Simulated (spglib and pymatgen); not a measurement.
**HfZrB₄ in Pmmm**

Space group Pmmm (No. 47); a = 3.150 Å, b = 3.517 Å, c = 5.457 Å, α = 90.00°, β = 90.00°, γ = 90.00°

```csv
atom,site,symmetry,x,y,z
Zr,1d,mmm,0.5000,0.0000,0.5000
Hf,1a,mmm,0.0000,0.0000,0.0000
B,2r,mm2,0.0000,0.5000,0.3316
B,2t,mm2,0.5000,0.5000,0.1651
```

Problem. Generate every atomic position in the conventional cell.

Solution. 6 atoms, in fractional coordinates:

```json
[
 {"atom": "Zr", "x": "0.5000", "y": "0.0000", "z": "0.5000"},
 {"atom": "Hf", "x": "0.0000", "y": "0.0000", "z": "0.0000"},
 {"atom": "B", "x": "0.0000", "y": "0.5000", "z": "0.3316"},
 {"atom": "B", "x": "0.0000", "y": "0.5000", "z": "0.6684"},
 {"atom": "B", "x": "0.5000", "y": "0.5000", "z": "0.1651"},
 {"atom": "B", "x": "0.5000", "y": "0.5000", "z": "0.8349"}
]
```

Structure: Materials Project mp-1224184, relaxed with DFT. By spglib and pymatgen, symprec 0.01 Å.
